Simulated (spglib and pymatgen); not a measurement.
# BaGe3Pt in I4mm

Space group I4mm (No. 107); a = b = 4.600 Å, c = 10.292 Å, α = β = γ = 90.00°

```json
[
 {"atom": "Ba", "site": "2a", "symmetry": "4mm", "x": "0.0000", "y": "0.0000", "z": "0.9999"},
 {"atom": "Ge", "site": "4b", "symmetry": "2mm.", "x": "0.0000", "y": "0.5000", "z": "0.2462"},
 {"atom": "Ge", "site": "2a", "symmetry": "4mm", "x": "0.0000", "y": "0.0000", "z": "0.6009"},
 {"atom": "Pt", "site": "2a", "symmetry": "4mm", "x": "0.0000", "y": "0.0000", "z": "0.3515"}
]
```

How many optical modes are there at Γ, of which symmetry, and which show in IR and Raman spectra?

Point group 4mm, 5 atoms in the primitive cell, 15 modes. Γ = 4A1 + B1 + 5E. Acoustic: A1 + E. IR active: 3A1 + 4E. Raman active: 3A1 + B1 + 4E. Silent: none. (Labels as in phonopy's character tables, standard setting.)

Coordinates from mp-22346 of the Materials Project (computed, not measured). (spglib and pymatgen; tolerance 0.01 Å.)
